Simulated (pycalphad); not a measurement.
Source of the numbers: pycalphad with the COST 507 light-alloy database (1999); pressure 1 atm. The database dates from 1999; later assessments differ in places, in temperatures and in the compounds included. Not assessed as a whole: an extrapolation from subsystems, which can miss ternary compounds. Amounts are mole fractions of atoms.

**Question.** Give the equilibrium state of Mg-9.28Zn-0.9366Al-0.5392Cu (wt.%) at 202 °C.

**Answer.** hcp, fraction 0.940, with 2.6 Zn, 0.90 Al, <0.01 Cu wt.%; MGZN, fraction 0.060, with 67.5 Zn, 1.3 Al, 5.2 Cu wt.%.

**Question.** Give the equilibrium state of Mg-9.28Zn-0.9366Al-0.5392Cu (wt.%) at 502 °C.

**Answer.** hcp, fraction 0.809, with 3.3 Zn, 0.69 Al, 0.01 Cu wt.%; liquid, fraction 0.191, with 29.8 Zn, 1.8 Al, 2.4 Cu wt.%.

Database names, with the compositions (at.%) that they take in these runs: MGZN: Mg 48 Zn 46-48 Cu 1-5 Al 1-3.
